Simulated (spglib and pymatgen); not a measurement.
Tb₃ReB₇: one structure

This cell was written in a non-standard basis with a shifted origin.

```
CELL_PARAMETERS angstrom
     14.82359     2.67668   -10.60193
     -2.88985    -2.29715     7.23841
      7.99829    -4.56421     1.74475
ATOMIC_POSITIONS crystal
  B  0.81465 0.19273 0.32475
  B  0.00014 0.19273 0.85561
  B  0.17311 0.19273 0.78176
  B  0.06263 0.19273 0.94671
  B  0.90971 0.19273 0.34692
  B  0.17311 0.19273 0.58352
  B  0.06263 0.19273 0.63953
  B  0.02019 0.19273 0.48915
  B  0.08268 0.19273 0.27307
  B  0.02019 0.19273 0.18197
  B  0.90971 0.19273 0.54516
  B  0.81465 0.19273 0.75745
  B  0.26817 0.19273 0.37123
  B  0.26817 0.19273 0.80393
  Re 0.48769 0.19273 0.86806
  Re 0.59513 0.19273 0.26062
  Tb 0.64599 0.19273 0.51986
  Tb 0.29975 0.19273 0.05600
  Tb 0.64599 0.19273 0.89966
  Tb 0.43683 0.19273 0.60882
  Tb 0.43683 0.19273 0.22902
  Tb 0.78307 0.19273 0.07268
```

Problem. Determine the space group and list the independent atoms.

Solution. Orthorhombic, point group mmm, Pearson symbol oS44; the primitive cell holds 22 atoms. Sites, in one of the equivalent choices of origin:

Space group Cmcm (No. 63); a = 3.555 Å, b = 15.857 Å, c = 9.373 Å, α = β = γ = 90.00°

```tsv
atom	site	symmetry	x	y	z
Tb	8f	m..	0.0000	0.1046	0.0601
Tb	4c	m2m	0.0000	0.2417	0.7500
Re	4c	m2m	0.0000	0.0537	0.7500
B	4c	m2m	0.0000	0.5413	0.2500
B	8f	m..	0.0000	0.2732	0.0337
B	8f	m..	0.0000	0.3683	0.1509
B	8f	m..	0.0000	0.4788	0.0964
```

Coordinates from mp-972380 of the Materials Project (computed, not measured). Analysis: spglib and pymatgen, 0.01 Å.
